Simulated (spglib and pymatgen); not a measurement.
Space group C2 (No. 5); a = 8.3447 Å, b = 11.7009 Å, c = 8.3607 Å, α = γ = 90.00°, β = 90.40°

```
atom  site  symmetry       x       y       z
----  ----  --------  ------  ------  ------
In      2b         2  0.5000  0.5117  0.5000
In      2a         2  0.0000  0.4879  0.0000
In      2b         2  0.5000  0.9980  0.5000
In      4c         1  0.2359  0.2490  0.2433
Ag      2a         2  0.0000  0.0035  0.0000
Se      4c         1  0.2476  0.8631  0.0188
Se      4c         1  0.2546  0.3672  0.5164
Se      4c         1  0.0285  0.1378  0.7487
Se      4c         1  0.0112  0.6323  0.2485
```

### Question
Which lines does a powder of this crystal give with Cu Kα1 radiation (λ = 1.54056 Å)?

### Answer
Simulated powder pattern, Cu Kα1, λ = 1.54056 Å (kinematic, ideal powder, no thermal factors, no anomalous dispersion; the 30 strongest lines at most, above 1 %, up to 2θ = 90°):

```
2θ (°)  I/Imax (%)       hkl
------  ----------  --------
16.75           10  (-1 1 1)
16.85          9.8     (111)
26.18          100     (022)
26.21           98     (220)
27.35          7.5  (-1 3 1)
27.41          7.8     (131)
33.88          5.4  (-2 2 2)
34.07          5.5     (222)
34.75          5.2  (-3 1 1)
43.25           25     (004)
43.34           23     (400)
43.43           47  (-2 4 2)
43.59           46     (242)
51.14           14  (-2 2 4)
51.20           14  (-4 2 2)
51.42           14     (224)
51.47           13     (422)
51.68           13     (062)
51.70           13     (260)
62.65          7.3  (-4 0 4)
63.13          6.9     (404)
63.56          6.6     (080)
69.26          5.6     (026)
69.51          5.3  (-2 6 4)
79.35          7.1  (-2 4 6)
79.47          6.5  (-6 4 2)
79.68          6.8     (246)
79.80          6.2     (642)
80.00          6.4     (084)
80.06          6.2     (480)
```

Structure: Materials Project mp-1224092, relaxed with DFT. By spglib and pymatgen, symprec 0.01 Å.
